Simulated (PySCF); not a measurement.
Gas-phase reaction: 3 (CH3)2Si + C3H6 (cyclic) = 3 CH3SiH3 + C6H6

Energies from PySCF, thermal terms from the rigid-rotor harmonic-oscillator model, ideal gas at 1 bar. † marks an energy on the PBE0/def2-TZVP geometry and frequencies; other levels use their own. MP2 freezes the core. 6-31G* has spherical d functions here. All species are closed-shell singlets. B3LYP is the form with VWN-RPA correlation. No R ln 2 is added for the mirror-image form of (CH3)2Si. (CH3)2Si: computed as isolated molecules; such fragments, hydroxides, amides, oligomers or adducts are transient or little studied in the gas. MP2 isn't extrapolated to the basis-set limit; its ΔH°(298 K) is -548.9 kJ in def2-SVP and -531.0 kJ in def2-TZVPP. The harmonic model lacks anharmonicity and excited electronic states, which grow with temperature; levels with a mode under 35 cm⁻¹ are left out. Internal rotation in (CH3)2Si, CH3SiH3 is treated as a harmonic vibration of one conformer, which makes the entropy rough.

| level | ΔE electronic, kJ | ΔH°(298 K), kJ | ΔS°(298 K), J/K | ΔG°(1600 K), kJ |
|---|---|---|---|---|
| B3LYP/def2-TZVP† | -471 | -508 | -93 | -354 |
| HF/6-31G* | -474 | -516 | -114 | -331 |
| MP2/def2-TZVPP† | -494 | -531 | -93 | -377 |
| PBE/def2-TZVP† | -440 | -477 | -93 | -324 |
| r2SCAN/def2-TZVP† | -492 | -528 | -93 | -375 |
| ωB97X-V/def2-TZVP† | -467 | -504 | -93 | -350 |
ΔH° is lowest at MP2/def2-TZVPP† and highest at PBE/def2-TZVP†. No reference value is set beside these.
